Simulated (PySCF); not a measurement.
Gas-phase reaction: AuH + HF = AuF + 2 H

Method: PySCF energies plus ideal-gas RRHO corrections (1 bar). † marks an energy on the PBE0/def2-TZVP geometry and frequencies; other levels use their own. MP2 and CCSD(T) freeze the core. Open shells (unrestricted): H (multiplicity 2); the rest are closed-shell singlets. Au: scalar-relativistic def2 core potential, no spin-orbit coupling. MP2 isn't extrapolated to the basis-set limit; its ΔH°(298 K) is 561.8 kJ in def2-SVP and 582.1 kJ in def2-TZVPP. CCSD(T) isn't extrapolated to the basis-set limit; its ΔH°(298 K) is 559.1 kJ in def2-SVP and 581.8 kJ in def2-TZVPP. The harmonic model lacks anharmonicity and excited electronic states, which grow with temperature; levels with a mode under 35 cm⁻¹ are left out. Warning, large T1 diagnostic: AuF, AuH (CCSD(T)/def2-SVP†).

```tsv
level	ΔE electronic, kJ	ΔH°(298 K), kJ	ΔS°(298 K), J/K	ΔG°(1000 K), kJ
BLYP/def2-TZVP†	586	555	87	459
CCSD(T)/def2-SVP†	590	559	87	463
HF/def2-TZVP†	463	433	87	337
M06-2X/def2-TZVP†	585	554	87	458
MP2/def2-SVP†	593	562	87	466
PBE/def2-SVP	558	528	87	433
PBE0/def2-QZVP†	587	557	87	461
PBE0/def2-SVP†	570	540	87	444
PBE0/def2-TZVP	584	553	87	457
r2SCAN/def2-TZVP†	591	560	87	464
LDA/def2-TZVP†	644	614	87	518
```
ΔH° is lowest at HF/def2-TZVP† and highest at LDA/def2-TZVP†. No reference value is set beside these.
